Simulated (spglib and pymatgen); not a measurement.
Ta2PtSe7: one structure

```
CELL_PARAMETERS angstrom
      7.84812    -1.78695     0.00000
      7.84812     1.78695     0.00000
     -6.30434     0.00000    17.91923
ATOMIC_POSITIONS crystal
  Ta 0.16080 0.16080 0.39840
  Ta 0.83920 0.83920 0.60160
  Ta 0.76520 0.76520 0.90690
  Ta 0.23480 0.23480 0.09310
  Pt 0.69850 0.69850 0.21060
  Pt 0.30150 0.30150 0.78940
  Se 0.73310 0.73310 0.69300
  Se 0.26690 0.26690 0.30700
  Se 0.79440 0.79440 0.44790
  Se 0.20560 0.20560 0.55210
  Se 0.45360 0.45360 0.58220
  Se 0.54640 0.54640 0.41780
  Se 0.34740 0.34740 0.01000
  Se 0.65260 0.65260 0.99000
  Se 0.58650 0.58650 0.29330
  Se 0.41350 0.41350 0.70670
  Se 0.09540 0.09540 0.12980
  Se 0.90460 0.90460 0.87020
  Se 0.84450 0.84450 0.17070
  Se 0.15550 0.15550 0.82930
```

**Question.** Convert this structure to an XYZ file.

**Answer.** 
```xyz
20
Lattice="7.8481 -1.7869 0.0000 7.8481 1.7869 0.0000 -6.3043 0.0000 17.9192" Properties=species:S:1:pos:R:3 pbc="T T T"
Ta     0.0123     0.0000     7.1390
Ta     9.3796     0.0000    10.7802
Ta     6.2934     0.0000    16.2509
Ta     3.0985     0.0000     1.6683
Pt     9.6361     0.0000     3.7738
Pt    -0.2442     0.0000    14.1454
Se     7.1380     0.0000    12.4180
Se     2.2539     0.0000     5.5012
Se     9.6454     0.0000     8.0260
Se    -0.2535     0.0000     9.8932
Se     3.4494     0.0000    10.4326
Se     5.9425     0.0000     7.4867
Se     5.3898     0.0000     0.1792
Se     4.0021     0.0000    17.7400
Se     7.3568     0.0000     5.2557
Se     2.0351     0.0000    12.6635
Se     0.6791     0.0000     2.3259
Se     8.7128     0.0000    15.5933
Se    12.1793     0.0000     3.0588
Se    -2.7874     0.0000    14.8604
```

The structure is the DFT-relaxed one (GGA, GGA+U or r2SCAN) of Materials Project entry mp-14474. By spglib and pymatgen, symprec 0.01 Å.
